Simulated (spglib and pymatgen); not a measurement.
Gd2B3C2 structure problem

The cell below is in an arbitrary setting: basis, origin, orientation and order of atoms are not standard.

```xyz
7
Lattice="3.4227 0.0000 3.7258 1.7114 -6.8380 0.0000 3.4227 0.0000 0.0000" Properties=species:S:1:pos:R:3 pbc="T T T"
B      6.0484    -6.6945     2.6694
B      4.3371    -2.8248     2.6694
B      4.3371    -5.7930     2.6694
C      4.3371    -4.2592     2.6694
C      4.3371    -1.3903     2.6694
Gd     2.6257    -0.9860     0.8065
Gd     2.6257    -4.6635     0.8065
```

### Question
What is the symmetry of this crystal? Give space group, standard cell and sites.

### Answer
Orthorhombic, point group mmm, Pearson symbol oS14; the primitive cell holds 7 atoms. Sites, in one of the equivalent choices of origin:

Space group Cmmm (No. 65); a = 3.423 Å, b = 13.676 Å, c = 3.726 Å, α = β = γ = 90.00°

```
atom  site  symmetry       x       y       z
----  ----  --------  ------  ------  ------
Gd      4i       m2m  0.0000  0.1344  0.0000
B       4j       m2m  0.5000  0.2170  0.5000
B       2c       mmm  0.0000  0.5000  0.5000
C       4j       m2m  0.5000  0.1049  0.5000
```

Structure: Materials Project mp-28702, relaxed with DFT. Worked out with spglib and pymatgen to 0.01 Å.
